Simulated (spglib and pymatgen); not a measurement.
```cif
data_Ge4Y4Zn4
_chemical_formula_sum 'Y4 Zn4 Ge4'
_space_group_name_H-M_alt 'P63/mmc'
_space_group_IT_number 194
_space_group_name_Hall '-P 6c 2c'
_cell_length_a 4.18565
_cell_length_b 4.18565
_cell_length_c 15.90868
_cell_angle_alpha 90.000
_cell_angle_beta 90.000
_cell_angle_gamma 120.000
loop_
_atom_site_label
_atom_site_type_symbol
_atom_site_symmetry_multiplicity
_atom_site_Wyckoff_symbol
_atom_site_fract_x
_atom_site_fract_y
_atom_site_fract_z
_atom_site_occupancy
Y1 Y 2 b 0.00000 0.00000 0.25000 1
Y2 Y 2 a 0.00000 0.00000 0.00000 1
Zn1 Zn 4 f 0.33333 0.66667 0.14537 1
Ge1 Ge 4 f 0.66667 0.33333 0.11486 1
```

Problem. Which lines does a powder of this crystal give with Cu Kα radiation (λ = 1.54184 Å)?

Solution. Simulated powder pattern, Cu Kα, λ = 1.54184 Å (kinematic, ideal powder, no thermal factors, no anomalous dispersion; the 30 strongest lines at most, above 1 %, up to 2θ = 90°):

| 2θ (°) | I/Imax (%) | hkl |
|---|---|---|
| 22.35 | 3.8 | (0004) |
| 24.56 | 1.2 | (1 0 -1 0) |
| 29.86 | 4.8 | (1 0 -1 3) |
| 33.45 | 100 | (1 0 -1 4) |
| 37.62 | 3.0 | (1 0 -1 5) |
| 43.23 | 55 | (1 1 -2 0) |
| 45.62 | 10 | (0008) |
| 47.20 | 7.1 | (1 0 -1 7) |
| 49.20 | 2.7 | (1 1 -2 4) |
| 52.49 | 1.7 | (1 0 -1 8) |
| 55.74 | 23 | (2 0 -2 4) |
| 58.05 | 1.5 | (1 0 -1 9) |
| 64.66 | 21 | (1 1 -2 8) |
| 65.92 | 2.5 | (2 0 -2 7) |
| 70.05 | 4.5 | (1 0 -1 11) |
| 73.04 | 20 | (2 1 -3 4) |
| 76.51 | 5.0 | (1 0 -1 12) |
| 79.29 | 8.8 | (3 0 -3 0) |
| 82.15 | 2.7 | (2 1 -3 7) |
| 85.99 | 2.6 | (2 0 -2 11) |

Structure: Materials Project mp-13160, relaxed with DFT. (spglib and pymatgen; tolerance 0.01 Å.)
